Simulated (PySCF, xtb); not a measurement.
(Z)-1-bromo-1,2-difluoroprop-1-ene (C₃H₃BrF₂), SMILES C/C(F)=C(\F)Br.

Harmonic wavenumbers (cm⁻¹) from GFN2-xTB run with xtb 6.7.1 at its own minimum, in rising order: 117, 135, 136, 284, 309, 351, 435, 453, 586, 901, 1016, 1023, 1133, 1229, 1390, 1438, 1451, 1720, 3009, 3023, 3073.

Question: What does B3LYP-D3(BJ)/def2-SVP in PySCF give at its own minimum? (An estimate is asked for; the answer gives what the named calculation found.)

Answer: 139, 170, 171, 314, 343, 361, 486, 536, 626, 925, 1038, 1046, 1216, 1303, 1405, 1445, 1449, 1787, 3032, 3099, 3164. Paired by order, the mean absolute difference is 40 cm⁻¹ and the zero-point energies are 33.2 and 34.4 kcal/mol.
